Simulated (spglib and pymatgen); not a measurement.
**CsSO4 in P2₁/m**

Space group P2₁/m (No. 11); a = 5.3410 Å, b = 5.8804 Å, c = 7.0851 Å, α = γ = 90.00°, β = 102.34°

| atom | site | symmetry | x | y | z |
|---|---|---|---|---|---|
| Cs | 2e | m | 0.4586 | 0.2500 | 0.7602 |
| S | 2e | m | 0.0184 | 0.2500 | 0.2558 |
| O | 2e | m | 0.7403 | 0.2500 | 0.2037 |
| O | 2e | m | 0.1365 | 0.2500 | 0.0864 |
| O | 4f | 1 | 0.1147 | 0.0415 | 0.3673 |

List all atoms of the conventional cell.

12 atoms, in fractional coordinates:

| atom | x | y | z |
|---|---|---|---|
| Cs | 0.4586 | 0.2500 | 0.7602 |
| Cs | 0.5414 | 0.7500 | 0.2398 |
| S | 0.0184 | 0.2500 | 0.2558 |
| S | 0.9816 | 0.7500 | 0.7442 |
| O | 0.2597 | 0.7500 | 0.7963 |
| O | 0.7403 | 0.2500 | 0.2037 |
| O | 0.1365 | 0.2500 | 0.0864 |
| O | 0.8635 | 0.7500 | 0.9136 |
| O | 0.1147 | 0.0415 | 0.3673 |
| O | 0.1147 | 0.4585 | 0.3673 |
| O | 0.8853 | 0.5415 | 0.6327 |
| O | 0.8853 | 0.9585 | 0.6327 |

Structure: Materials Project mp-1103912, relaxed with DFT. Analysis: spglib and pymatgen, 0.01 Å.
